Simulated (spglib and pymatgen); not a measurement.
Film: AlCuSnS4, Imma (No. 74), a = 7.2136 Å, b = 7.3309 Å, c = 10.2684 Å, α = β = γ = 90.00°.

Substrate: Cu, Fm-3m (No. 225), a = b = c = 3.5774 Å, α = β = γ = 90.00°; face (110).

Problem. Find a small coincidence cell for low-index faces of AlCuSnS4 on Cu (110), and its misfit.

Solution. Several could match; the one computed here: lattice matching after Zur and McGill, cells up to 250 Å², about 3 % in length and 1 % in angle, strain as put on the film; geometry alone, chemistry at the interface ignored.

```csv
film face,film meshes,substrate meshes,area (Å²),side 1 (Å),side 2 (Å),angle (°),strain 1 (%),strain 2 (%)
(100),1,8,72.4,7.15,10.12,90.0,-2.4,-1.5
(010),1,8,72.4,7.15,10.12,90.0,-0.8,-1.5
(001),none,–,–,–,–,–,–,–
(110),none,–,–,–,–,–,–,–
```

Cu: Coordinates from mp-30 of the Materials Project (computed, not measured).

Coordinates from mp-1228961 of the Materials Project (computed, not measured). Worked out with spglib and pymatgen to 0.01 Å.
